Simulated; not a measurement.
# Stack of honeycomb BAs under 2H-HfBr2, shifted by a third of the diagonal in a perpendicular field

Wanted: the out-of-plane response of the stack of honeycomb BAs under 2H-HfBr2, shifted by a third of the diagonal. A positive field points along +c.

Main program and level: unnamed code; plane-wave DFT, PBE-D3(BJ), built-in PAW.

**1. The structure**

The cell holds 5 atoms: 1 As, 1 B, 2 Br and 1 Hf. Its edges and angles: a = 3.594 Å, b = 3.594 Å, c = 44.642 Å, α = 90.0°, β = 90.0°, γ = 120.0°. Regions: layer 1: honeycomb BAs, 2 atoms (1 As and 1 B); layer 2: 2H-HfBr2, 3 atoms (2 Br and 1 Hf). Vacuum lies along c.

**2. Relaxing the slab**

The starting cell is a guess, so the in-plane lattice and the atoms are relaxed first, with the slab cut off from its images along the normal.

Input file input.yaml:

```yaml
crystal:
  lattice:
    - [3.59415, 0.0, 0.0]
    - [-1.797075, 3.112625205, 0.0]
    - [0.0, 0.0, 44.6415390519]
  atoms:
    - { symbol: As, position: [0.6666666667, 0.3333333333, 0.4233725002] }
    - { symbol: B, position: [0.3333333333, 0.6666666667, 0.4233725002] }
    - { symbol: Br, position: [0.6666666667, 0.3333333333, 0.4928145505] }
    - { symbol: Hf, position: [0.3333333333, 0.6666666667, 0.5347210251] }
    - { symbol: Br, position: [0.6666666667, 0.3333333333, 0.5766274998] }
  periodic: [true, true, false]
kpoints:
  mp_grid: { grid: [12, 12, 1] }
hamiltonian:
  xc: pbe
  dispersion: d3bj
scf:
  occupations: { method: fermi_dirac, width: 0.05 }
  convergence: { dr2_threshold: 1.0e-09 }
relax:
  f_tol: 0.004
  max_steps: 90
  cell: {}
output:
  write_potential: true
  write_density: true
  volumetric_format: npy
```

Started as:

```console
$ dft run input.yaml --threads 2 --pin off --max-ram 4096MiB --backend cpu --events-out ev --progress --plain --runs-dir out
```

Numbers of over 12 decimals in the logs are rounded to 6 here.

Log:

```text
Warning: relax.cell: scf.convergence.dr2_threshold = 1e-9 eV is looser than the 1.76281383836e-10 eV advised for a relaxation that steers and ends on the stress (1e-10 eV for each atom of the cell: 5, times the square of relax.cell.stress_2d_tol = 0.05 N/m over 16.8 Å (the atoms' height at the walk's start and 5 Å past either face), 2.969e-2 GPa, over a crystal's default 0.05). What an SCF threshold leaves in a stress goes as its square root, and in the free energy as the threshold itself, and one threshold admits the most on a small cell: [figures from the program's tests cut] Set scf.convergence.dr2_threshold to 1.76281383836e-10 eV or tighter. [rest of the remark cut]
Engine: dft, x86_64-unknown-linux-gnu
Pseudopotentials: kind: paw
Pseudopotential: As, paw, valence charge 15, recommended cutoff 420 eV (normal), As.paw
Pseudopotential: B, paw, valence charge 3, recommended cutoff 420 eV (normal), B.paw
Pseudopotential: Br, paw, valence charge 7, recommended cutoff 420 eV (normal), Br.paw
Pseudopotential: Hf, paw, valence charge 26, recommended cutoff 420 eV (normal), Hf.paw
Functional definition: PBE
  parameter kappa = 0.804
  parameter beta = 0.066725
  exchange = pbe_x(kappa = kappa, mu = beta*pi^2/3)
  correlation = pbe_c(beta = beta)
Crystal: 5 atoms, lattice volume = 499.416 Å³
Basis set: ecut = 420 eV, 9605 PW (Γ), exchange–correlation on 50×50×600 points (8 copies of the dense FFT grid, shifted against one another)
Bands: 35, of which v1, the nominal top of the filled ones, is band 29 counted from 1 (28 counted from 0)
Symmetry: 6 space group operations
Space group: P3m1 (ITA 156), of the structure as read, at distance tolerance 7.9e-5 Å
k-points: 19 of 144 (time reversal used)
Non-local potential: As, projectors of the file, l = 0: 2, l = 1: 2, l = 2: 3, l = 3: 1
Non-local potential: B, projectors of the file, l = 0: 2, l = 1: 2, l = 2: 1
Non-local potential: Br, projectors of the file, l = 0: 2, l = 1: 2, l = 2: 2
Non-local potential: Hf, projectors of the file, l = 0: 3, l = 1: 2, l = 2: 2, l = 3: 3
PAW form: soft (Blöchl's): semilocal exchange-correlation on the pseudo side does not see the compensation charge
PAW one-centre angular grid: As, 590 points (default); XC on 64 Gauss nodes
PAW one-centre angular grid: B, 110 points (default); XC on 64 Gauss nodes
PAW one-centre angular grid: Br, 110 points (default); XC on 64 Gauss nodes
PAW one-centre angular grid: Hf, 590 points (default); XC on 64 Gauss nodes
Initial density: superposition of atomic densities (neutral atoms: chi_scale 0, normalization atom), corrected by the library's trained network
Initial wavefunctions: pseudopotential atomic-orbital guess
Functional: x = pbe(κ = 0.804, μ = 0.219515), c = pbe(β = 0.066725)
SCF iter   1: F=—  HF=-26302.990594 eV  |F-HF|=—  |Δ(HF+E_count)|=         —  Δρ=2.30e-3  dr2=6.40e-2  ethr=1.77e-3  ⟨swp⟩=15.4  Hψ=4529  notcnv=0  defer=1
preconditioner: auto → LDOS  [insulator: Δε(μ)=0.207 eV  Ē_g=11.326 eV  σ=0.050 eV  W_gap=0.75  n_scr=26 (ndim 8)  ℏωp=10.5 eV  f_vac=0.759  D(μ)=0.21/eV (n_scr^D=2)  ε∞_Penn≈1.9  β→1.0]
SCF iter   2: F=—  HF=-26303.018599 eV  |F-HF|=—  |Δ(HF+E_count)|=   2.80e-2  Δρ=2.66e-3  dr2=1.68e-1  ethr=1.10e-4  ⟨swp⟩=4.6  Hψ=1938  notcnv=0  defer=14
SCF iter   3: F=—  HF=-26302.994531 eV  |F-HF|=—  |Δ(HF+E_count)|=   2.41e-2  Δρ=9.67e-4  dr2=4.55e-2  ethr=1.10e-4  ⟨swp⟩=5.3  Hψ=1523  notcnv=0  defer=15
SCF iter   4: F=—  HF=-26302.987430 eV  |F-HF|=—  |Δ(HF+E_count)|=   7.10e-3  Δρ=2.00e-4  dr2=5.73e-4  ethr=7.84e-5  ⟨swp⟩=3.3  Hψ=1068  notcnv=0  defer=14
SCF iter   5: F=—  HF=-26302.987389 eV  |F-HF|=—  |Δ(HF+E_count)|=   4.12e-5  Δρ=5.97e-5  dr2=3.77e-5  ethr=9.89e-7  ⟨swp⟩=4.1  Hψ=1699  notcnv=0  defer=14
SCF iter   6: F=—  HF=-26302.987412 eV  |F-HF|=—  |Δ(HF+E_count)|=   2.25e-5  Δρ=2.77e-5  dr2=1.23e-5  ethr=6.50e-8  ⟨swp⟩=3.5  Hψ=1465  notcnv=0  defer=14
SCF iter   7: F=—  HF=-26302.987404 eV  |F-HF|=—  |Δ(HF+E_count)|=   7.77e-6  Δρ=1.01e-5  dr2=8.11e-7  ethr=2.12e-8  ⟨swp⟩=2.8  Hψ=1019  notcnv=0  defer=14
SCF iter   8: F=—  HF=-26302.987384 eV  |F-HF|=—  |Δ(HF+E_count)|=   1.96e-5  Δρ=4.18e-6  dr2=9.02e-8  ethr=1.40e-9  ⟨swp⟩=3.2  Hψ=1418  notcnv=0  defer=14
SCF iter   9: F=—  HF=-26302.987384 eV  |F-HF|=—  |Δ(HF+E_count)|=   4.64e-8  Δρ=1.23e-6  dr2=3.85e-9  ethr=1.56e-10  ⟨swp⟩=3.1  Hψ=1385  notcnv=0  defer=14
SCF iter  10: F=-26302.987384 eV  HF=-26302.987384 eV  |F-HF|=1.02e-8  |Δ(HF+E_count)|=   1.48e-8  Δρ=3.97e-7  dr2=6.04e-10  ethr=1.72e-12  ⟨swp⟩=13.2  Hψ=5797  notcnv=0
SCF 1 converged in 10 iterations: F = -26302.987384 eV  dr2 = 6.04e-10
  greatest PAW one-centre occupation: 0.999 electrons in one spin orbital (limit 2), on the As atom at site 0 (counted from 0), in its partial waves of l = 2
relax step   1: F+E_penalty+E_count = -26302.98738429 eV  Δ(F+E_penalty+E_count) = +0.000e0 eV  max|allowed force component| = 1.218e0 eV/Å  Δτ_max = 0.0000 Å  P = -12.121 N/m  Ω = 499.416 Å³  fix = [c, alpha, beta]  reactions: c -0.000 N/m  (10 SCF iters, accepted)
Crystal: 5 atoms, lattice volume = 473.350 Å³
Basis set: ecut = 420 eV, 9203 PW (Γ), exchange–correlation on 50×50×600 points (8 copies of the dense FFT grid, shifted against one another)
Initial density: handed on by an earlier stage of this run
Initial wavefunctions: those handed on with the density
iter 1 solved again at ethr=4.91e-4 eV; its pass at ethr=3.10e-3 eV (dr2=2.85e-1 eV) is discarded
SCF iter   1: F=—  HF=-26303.494799 eV  |F-HF|=—  |Δ(HF+E_count)|=         —  Δρ=5.16e-3  dr2=2.90e-1  ethr=4.91e-4  ⟨swp⟩=2.1  Hψ=5182  notcnv=0
preconditioner: auto → LDOS  [metal: Δε(μ)=0.051 eV  Ē_g=11.673 eV  σ=0.050 eV  W_gap=0.25  n_scr=26 (ndim 8)  ℏωp=10.8 eV  f_vac=0.754  D(μ)=0.28/eV (n_scr^D=4)  β→1.0]
SCF iter   2: F=—  HF=-26303.676514 eV  |F-HF|=—  |Δ(HF+E_count)|=   1.82e-1  Δρ=6.97e-3  dr2=1.18e0  ethr=4.91e-4  ⟨swp⟩=5.3  Hψ=1879  notcnv=0  defer=9  recentre
SCF iter   3: F=—  HF=-26303.441608 eV  |F-HF|=—  |Δ(HF+E_count)|=   2.35e-1  Δρ=1.53e-3  dr2=3.07e-2  ethr=4.91e-4  ⟨swp⟩=5.5  Hψ=1871  notcnv=0  defer=17
SCF iter   4: F=—  HF=-26303.437231 eV  |F-HF|=—  |Δ(HF+E_count)|=   4.38e-3  Δρ=5.01e-4  dr2=8.27e-3  ethr=5.30e-5  ⟨swp⟩=3.2  Hψ=1348  notcnv=0  defer=17
SCF iter   5: F=—  HF=-26303.436299 eV  |F-HF|=—  |Δ(HF+E_count)|=   9.33e-4  Δρ=1.78e-4  dr2=1.61e-4  ethr=1.43e-5  ⟨swp⟩=2.2  Hψ=895  notcnv=0  defer=17
SCF iter   6: F=—  HF=-26303.436394 eV  |F-HF|=—  |Δ(HF+E_count)|=   9.59e-5  Δρ=6.96e-5  dr2=2.65e-5  ethr=2.77e-7  ⟨swp⟩=3.1  Hψ=1507  notcnv=0  defer=17
[...]
SCF iter   6: F=—  HF=-26303.557064 eV  |F-HF|=—  |Δ(HF+E_count)|=   2.45e-6  Δρ=6.20e-5  dr2=3.15e-5  ethr=3.38e-7  ⟨swp⟩=3.3  Hψ=1312  notcnv=0  defer=21
SCF iter   7: F=—  HF=-26303.557056 eV  |F-HF|=—  |Δ(HF+E_count)|=   8.02e-6  Δρ=1.97e-5  dr2=1.62e-6  ethr=5.43e-8  ⟨swp⟩=3.2  Hψ=1204  notcnv=0  defer=21
SCF iter   8: F=—  HF=-26303.557037 eV  |F-HF|=—  |Δ(HF+E_count)|=   1.88e-5  Δρ=6.54e-6  dr2=1.73e-7  ethr=2.80e-9  ⟨swp⟩=3.1  Hψ=1399  notcnv=0  defer=22
SCF iter   9: F=—  HF=-26303.557037 eV  |F-HF|=—  |Δ(HF+E_count)|=   1.62e-7  Δρ=2.77e-6  dr2=2.09e-8  ethr=2.98e-10  ⟨swp⟩=2.9  Hψ=1392  notcnv=0  defer=22
SCF iter  10: F=—  HF=-26303.557037 eV  |F-HF|=—  |Δ(HF+E_count)|=   5.41e-8  Δρ=7.16e-7  dr2=1.76e-9  ethr=3.60e-11  ⟨swp⟩=3.1  Hψ=1383  notcnv=0  defer=22
SCF iter  11: F=-26303.557037 eV  HF=-26303.557037 eV  |F-HF|=1.09e-9  |Δ(HF+E_count)|=   5.94e-9  Δρ=2.45e-7  dr2=1.82e-10  ethr=1.72e-12  ⟨swp⟩=12.2  Hψ=5492  notcnv=0
SCF 3 converged in 11 iterations: F = -26303.557037 eV  dr2 = 1.82e-10
relax step   3: F+E_penalty+E_count = -26303.55703717 eV  Δ(F+E_penalty+E_count) = -1.207e-1 eV  max|allowed force component| = 4.256e-1 eV/Å  Δτ_max = 0.1652 Å  P = -3.495 N/m  Ω = 464.582 Å³  energy of the carried Pulay correction = +1.816e-3 eV  fix = [c, alpha, beta]  reactions: c -0.000 N/m  (11 SCF iters, accepted)
[...]
relax step   4: F+E_penalty+E_count = -26303.60455056 eV  Δ(F+E_penalty+E_count) = -4.751e-2 eV  max|allowed force component| = 3.146e-1 eV/Å  Δτ_max = 0.0821 Å  P = +2.547 N/m  Ω = 442.394 Å³  energy of the carried Pulay correction = +3.043e-3 eV  fix = [c, alpha, beta]  reactions: c +0.000 N/m  (11 SCF iters, accepted)
[...]
relax step   5: F+E_penalty+E_count = -26303.62039465 eV  Δ(F+E_penalty+E_count) = -1.584e-2 eV  max|allowed force component| = 2.939e-2 eV/Å  Δτ_max = 0.0404 Å  P = -0.014 N/m  Ω = 448.890 Å³  energy of the carried Pulay correction = +2.678e-3 eV  fix = [c, alpha, beta]  reactions: c -0.000 N/m  (10 SCF iters, accepted)
[...]
relax step   6: F+E_penalty+E_count = -26303.62057239 eV  Δ(F+E_penalty+E_count) = -1.777e-4 eV  max|allowed force component| = 3.429e-3 eV/Å  Δτ_max = 0.0108 Å  P = -0.001 N/m  Ω = 448.919 Å³  energy of the carried Pulay correction = +2.676e-3 eV  fix = [c, alpha, beta]  reactions: c -0.000 N/m  (8 SCF iters, accepted)
Basis set: ecut = 420 eV, 8765 PW (Γ), exchange–correlation on 48×48×600 points (8 copies of the dense FFT grid, shifted against one another)
Initial wavefunctions: pseudopotential atomic-orbital guess (no wavefunctions were taken with the density)
iter 1 solved again at ethr=3.42e-7 eV; its pass at ethr=3.10e-3 eV (dr2=1.98e-4 eV) is discarded
SCF iter   1: F=—  HF=-26303.618556 eV  |F-HF|=—  |Δ(HF+E_count)|=         —  Δρ=4.57e-5  dr2=1.13e-6  ethr=3.42e-7  ⟨swp⟩=6.2  Hψ=7684  notcnv=0
preconditioner: auto → LDOS  [insulator: Δε(μ)=0.150 eV  Ē_g=11.722 eV  σ=0.050 eV  W_gap=0.63  n_scr=26 (ndim 8)  ℏωp=11.1 eV  f_vac=0.744  D(μ)=0.21/eV (n_scr^D=4)  ε∞_Penn≈1.9  β→1.0]
SCF iter   2: F=—  HF=-26303.618432 eV  |F-HF|=—  |Δ(HF+E_count)|=   1.24e-4  Δρ=3.14e-5  dr2=3.54e-6  ethr=1.95e-9  ⟨swp⟩=4.6  Hψ=2255  notcnv=0
SCF iter   3: F=—  HF=-26303.618425 eV  |F-HF|=—  |Δ(HF+E_count)|=   6.84e-6  Δρ=1.29e-5  dr2=1.42e-6  ethr=1.95e-9  ⟨swp⟩=3.2  Hψ=1668  notcnv=0
SCF iter   4: F=—  HF=-26303.618425 eV  |F-HF|=—  |Δ(HF+E_count)|=   5.03e-7  Δρ=4.27e-6  dr2=4.94e-7  ethr=1.95e-9  ⟨swp⟩=2.8  Hψ=1425  notcnv=0
SCF iter   5: F=—  HF=-26303.618425 eV  |F-HF|=—  |Δ(HF+E_count)|=   9.83e-8  Δρ=1.25e-6  dr2=1.46e-8  ethr=8.52e-10  ⟨swp⟩=2.6  Hψ=1026  notcnv=0
SCF iter   6: F=—  HF=-26303.618425 eV  |F-HF|=—  |Δ(HF+E_count)|=   3.53e-9  Δρ=6.41e-7  dr2=2.41e-9  ethr=2.51e-11  ⟨swp⟩=3.3  Hψ=1487  notcnv=0
SCF iter   7: F=-26303.618425 eV  HF=-26303.618425 eV  |F-HF|=9.64e-10  |Δ(HF+E_count)|=   1.21e-9  Δρ=2.80e-7  dr2=1.30e-10  ethr=1.72e-12  ⟨swp⟩=16.6  Hψ=5977  notcnv=0
SCF 7 converged in 7 iterations: F = -26303.618425 eV  dr2 = 1.30e-10
relax step   7: F+E_penalty+E_count = -26303.61842490 eV  Δ(F+E_penalty+E_count) = +2.147e-3 eV  max|allowed force component| = 3.455e-3 eV/Å  Δτ_max = 0.0000 Å  P = -0.015 N/m  Ω = 448.919 Å³  fix = [c, alpha, beta]  reactions: c -0.000 N/m  stress off target by 1.48e-2 N/m on what of the cell is left free  SCF on the basis re-selected at this cell (its energy is not comparable with the rows above)  (7 SCF iters)
basis re-selected at this cell: Δ(F+E_penalty+E_count) = +2.147e-3 eV, ΔP = -0.014 N/m vs the last step (what re-selecting the basis moved, of the pressure what is left beyond the Pulay correction that the steps carried, after the strain that the cell walked since its last selection, with what the two solves' SCF thresholds leave and, on support functions, any second-order correction that the steps lacked; it is no measure of the basis error at this ecutwfc). The dense FFT grid was sized anew with the basis: this SCF ran on 24×24×300 points, the steps before it on 25×25×300, so part of this shift can come from that change (see relax.cell in the input reference). [rest of the remark cut]
SCF converged after 7 iterations
Free energy (F): -26303.618425 eV
Harris-Foulkes:  -26303.618425 eV  (|F-HF|=9.64e-10)
Internal energy: -26303.616472 eV  (E = F + TS)
E sigma→0 (E₀):  -26303.617448 eV
Entropy (-TS):   -0.001953 eV (-0.391 meV/atom)
Fermi energy:    -3.796958 eV
--- Per-component energies (eV) ---
  E_band       = -1266.704224
  E_kinetic    = 840.888984
  E_local      = -252046.109012  (includes V_loc(G=0)·N_el)
  E_nonlocal   = -1761.437521
  E_hartree    = 125329.162459
  E_xc         = -938.891892
  E_vxc        = -589.208693  (∫ρ·V_xc dr)
  E_paw        = -13334.647998  (= ΣΔE_a)
  E_vpaw       = 1630.836396  (= ΣTr[D̂ρ^β])
  E_aug_tail   = 0.000003  (compensation charges beyond the density's cutoff)
  E_ewald      = 115608.651606
  E_disp       = -1.233102  (pairwise vdW)
  E_smearing   = -0.001953  (= −TS)
  E_closure    = -0.000000  (closes the sum)
  Σ components = -26303.618425   (vs F -26303.618425, Δ=0.00e0)
--- Forces (eV/Å), atoms counted from 1 ---
  atom   1  As     0.00000000    -0.00000000    -0.00023378
  atom   2  B      0.00000000     0.00000000     0.00010386
  atom   3  Br     0.00000000    -0.00000000    -0.00206504
  atom   4  Hf     0.00000000    -0.00000000     0.00345613
  atom   5  Br     0.00000000    -0.00000000    -0.00125517
  max |Σ_I F_I| component: 6.01e-6 eV/Å
--- 2D stress c σ (N/m, compression-positive) ---
       -0.014786      -0.000000      -0.000000
        0.000000      -0.014786       0.000000
       -0.000000       0.000000      -0.000000
  P = ½ c Tr σ = -0.0148 N/m
--- Band table (eV; the first three rows and the last of 19) ---
  k-point 0: bands = [... 25 lower, -7.0344, -6.1546, -6.1546, -4.7826, -2.3700, -2.3700, -1.8123, -1.4671, ... 2 higher]
  k-point 1: bands = [... 25 lower, -7.1508, -6.7915, -6.3592, -4.7320, -2.5578, -2.2895, -1.5942, -1.4055, ... 2 higher]
  k-point 2: bands = [... 25 lower, -7.4433, -7.3707, -6.8337, -4.6685, -2.8250, -2.0177, -1.6639, -1.0862, ... 2 higher]
  k-point 18: bands = [... 25 lower, -9.4767, -8.8317, -4.6431, -3.8841, -3.7343, -1.7904, -1.1439, -1.0309, ... 2 higher]
  the weakly bound empty levels are not read free of the cell's end (no_gap_told)
--- Relaxed structure (6 steps of the walk, 6 accepted, 1 SCFs on fresh bases) ---
  F+E_penalty+E_count = -26303.61842490 eV   max|allowed force component| = 3.455e-3 eV/Å   (the final SCF, on the basis selected at the relaxed cell)
  cell:  # Å, volume = 448.9188 Å³
    - [3.407603, 0.0, 0]
    - [-1.703802, 2.951071, 0]
    - [0, 0, 44.6415390519]
  atoms:
    - { symbol: As, position: [0.666667, 0.333333, 0.415094] }
    - { symbol: B, position: [0.333333, 0.666667, 0.415280] }
    - { symbol: Br, position: [0.666667, 0.333333, 0.498274] }
    - { symbol: Hf, position: [0.333333, 0.666667, 0.540108] }
    - { symbol: Br, position: [0.666667, 0.333333, 0.582152] }
```

Wall time 5.3 min (2 threads of Intel Xeon at 2.50GHz (Skylake/Cascade Lake), shared host); peak memory 0.85 GiB.

The steps of the relaxation:

| step | energy less that of the first step (eV) | largest force component (eV/Å) | volume (Å³) |
| --- | --- | --- | --- |
| 1 | 0.0000 | 1.2183 | 499.42 |
| 2 | -0.4490 | 0.6334 | 473.35 |
| 3 | -0.5697 | 0.4256 | 464.58 |
| 4 | -0.6172 | 0.3146 | 442.39 |
| 5 | -0.6330 | 0.0294 | 448.89 |
| 6 | -0.6332 | 0.0034 | 448.92 |
| 7* | -0.6310 | 0.0035 | 448.92 |

Relaxation steps marked * repeat the geometry before them on a plane-wave basis chosen anew for their cell, so energy and pressure can jump there.

Forces are held to the 6 operations that the run works with; a distortion that breaks them can't arise in this run.

| cell as run | before | after | change |
| --- | --- | --- | --- |
| a (Å) | 3.594 | 3.408 | -5.2 % |
| b (Å) | 3.594 | 3.408 | -5.2 % |

The atoms that moved most (Å, along periodic axes as changes of fractional coordinates times the final cell, across vacuum about the mean position):

| atom | dx | dy | dz | length |
| --- | --- | --- | --- | --- |
| As1 | 0.000 | 0.000 | -0.370 | 0.370 |
| B2 | 0.000 | 0.000 | -0.361 | 0.361 |
| Br5 | 0.000 | 0.000 | 0.247 | 0.247 |
| Br3 | 0.000 | 0.000 | 0.244 | 0.244 |
| Hf4 | 0.000 | 0.000 | 0.241 | 0.241 |

The relaxed structure:

```xyz
5
Lattice="3.4076 0.0000 0.0000 -1.7038 2.9511 0.0000 0.0000 0.0000 44.6415" Properties=species:S:1:pos:R:3
As    1.7038    0.9837   18.5304
B     0.0000    1.9674   18.5387
Br    1.7038    0.9837   22.2437
Hf    0.0000    1.9674   24.1113
Br    1.7038    0.9837   25.9882
```

Numbers from this step:

- energy at zero smearing: -26303.6174 eV

The lattice constant a goes from 3.594 to 3.408 Å.

(Part 1 of 2 ends here.)

[Logs are printed without paths, hosts, clocks, repeated set-up lines and the standing remarks that a program may print on its own settings, such as how far it seeks lower states.]

[Hosts, paths, dates, database ids (printed as entryN), source tags and the programs' standing remarks are cut or masked in the printed files.]

[Maps of the electrostatic potential energy from the program leave out the sawtooth potential of an applied field or a dipole correction, so their vacuum need not be flat; planar profiles and work functions include it.]
